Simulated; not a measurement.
A self-consistent single point of LiBr (P6_3mc, 4 atoms in the cell) with the unnamed code.

Level of theory: PBE0 (plane waves, PAW; the unnamed code).

```xyz
4
Lattice="4.1399 0.0000 0.0000 -2.0699 3.5852 0.0000 0.0000 0.0000 6.6933" Properties=species:S:1:pos:R:3 pbc="T T T"
Li     2.0699     1.1951     5.8692
Li     0.0000     2.3902     2.5226
Br     2.0699     1.1951     3.3341
Br     0.0000     2.3902     6.6807
```

Reference input (self-consistent single point, DFT, PBE0, plane waves, default PAW files): basis.ecutwfc = 420 eV; kpoints.mp_grid.grid = 5 5 3; hamiltonian.xc = pbe0; hamiltonian.pseudopotentials = {kind: paw}, with the files named one by one; scf.occupations.method = fixed. This run's input differs from it in these lines:

Input for the unnamed code:
```diff
@@ -11,3 +11,3 @@
 basis:
-  ecutwfc: 420.0
+  ecutwfc: 485.0
 kpoints:
```

The program printed (abridged):

```
   [... inner SCF lines left out ...]
SCF 1 stopped early in 2 iterations: F = -5982.018224 eV  dr2 = 3.29e-5
Functional: x = 0.75 pbe(κ = 0.804, μ = 0.2195149727645171) + 0.25 exact, c = pbe(β = 0.06672455060314922)
Exchange kernel: α = 0.2500, full range, Wigner–Seitz truncation, v(0) = 13138.2162 eV·Å³, q-mesh 5×5×3, nearest image of the exchange supercell L = 20.08 Å, …
SCF 2 stopped early in 7 iterations: F = -5986.086543 eV  dr2 = 1.49e-7
hybrid outer 1: dexx = +4.749e-3 eV, tail = 2.02e-5 eV
Exchange kernel: α = 0.2500, full range, Wigner–Seitz truncation, v(0) = 13138.2162 eV·Å³, q-mesh 5×5×3, nearest image of the exchange supercell L = 20.08 Å, …
SCF 3 converged in 5 iterations: F = -5986.087137 eV  dr2 = 9.25e-10
hybrid outer 2: dexx = +3.988e-7 eV, tail = 1.19e-8 eV, Δε = 5.99e-4 eV (about 1.30e-5 eV left of the loop's levels), ΔF = 2.54e-4 eV/Å (tail 1.24e-4)
the search or the solves at the SCF's close seem to have found levels that the self-consistency loop had missed (the run counts 1) …
hybrid SCF converged: 2 outer / 12 inner (+2 warm-up), last move |dexx| = 3.99e-7 eV, tail = 1.19e-8 eV
Stability not checked (fock_operator)
Free energy (F): -5986.087137 eV
Frozen-core exchange: fock
Internal energy: -5986.087137 eV  (E = F + TS)
E sigma→0 (E₀):  -5986.087137 eV
Fermi energy:    -0.974776 eV
--- Forces (eV/Å), atoms counted from 1 ---
   [... lines left out ...]
  atom   4  Br    -0.00000000     0.00000000     0.00379193
--- Stress (GPa, compression-positive) ---
        0.289924       0.000000       0.000000
       -0.000000       0.289924       0.000000
        0.000000       0.000000       0.158851
  P = ⅓ Tr σ = 0.2462 GPa (2.462 kbar)
  The stress holds the Pulay correction. Without it, at fixed plane waves, as pw.x and ABINIT print it: P = 0.2229 GPa
```

The run converged, with 14 iterations in all over 3 SCF loops. Against the reference run the free energy drops by 1.2 meV/atom, the pressure moves little (0.24 to 0.25 GPa), the largest force stays at 0.004 eV/Å and the gap on the mesh hardly changes (6.886 to 6.887 eV).

The starting cell comes from a database of computed structures (which also holds hypothetical and non-ambient phases and stackings), without a prior relaxation at this level. The unnamed code's pressure includes its estimate of the finite-basis (Pulay) stress.

Cost on one core of a shared machine: roughly 50 s.
